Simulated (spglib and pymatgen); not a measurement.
An unreduced description of a crystal follows.

```cif
data_B2Nd2Rh6
_chemical_formula_sum 'B2 Nd2 Rh6'
_space_group_name_H-M_alt 'P 1'
_space_group_IT_number 1
_cell_length_a 7.33203
_cell_length_b 7.33203
_cell_length_c 5.98657
_cell_angle_alpha 90.000
_cell_angle_beta 35.264
_cell_angle_gamma 70.529
loop_
_space_group_symop_operation_xyz
  'x, y, z'
loop_
_atom_site_label
_atom_site_type_symbol
_atom_site_fract_x
_atom_site_fract_y
_atom_site_fract_z
_atom_site_occupancy
B1 B 0.48850 0.98116 0.83970 1
B2 B 0.98850 0.48116 0.83970 1
Nd1 Nd 0.48850 0.48116 0.83970 1
Nd2 Nd 0.98850 0.98116 0.83970 1
Rh1 Rh 0.98850 0.98116 0.33970 1
Rh2 Rh 0.48850 0.48116 0.33970 1
Rh3 Rh 0.73850 0.73116 0.83970 1
Rh4 Rh 0.73850 0.73116 0.33970 1
Rh5 Rh 0.23850 0.23116 0.33970 1
Rh6 Rh 0.23850 0.23116 0.83970 1
```

Task: Reduce this cell to its standard setting and name the space group.

Result: Cubic, point group m-3m, Pearson symbol cP5, cubic perovskite structure; the primitive cell holds 5 atoms. Sites, in one of the equivalent choices of origin:

Space group Pm-3m (No. 221); a = 4.233 Å, b = 4.233 Å, c = 4.233 Å, α = 90.00°, β = 90.00°, γ = 90.00°

| atom | site | symmetry | x | y | z |
|---|---|---|---|---|---|
| Nd | 1a | m-3m | 0.0000 | 0.0000 | 0.0000 |
| B | 1b | m-3m | 0.5000 | 0.5000 | 0.5000 |
| Rh | 3c | 4/mm.m | 0.0000 | 0.5000 | 0.5000 |

The structure is the DFT-relaxed one (GGA, GGA+U or r2SCAN) of Materials Project entry mp-3591. By spglib and pymatgen, symprec 0.01 Å.
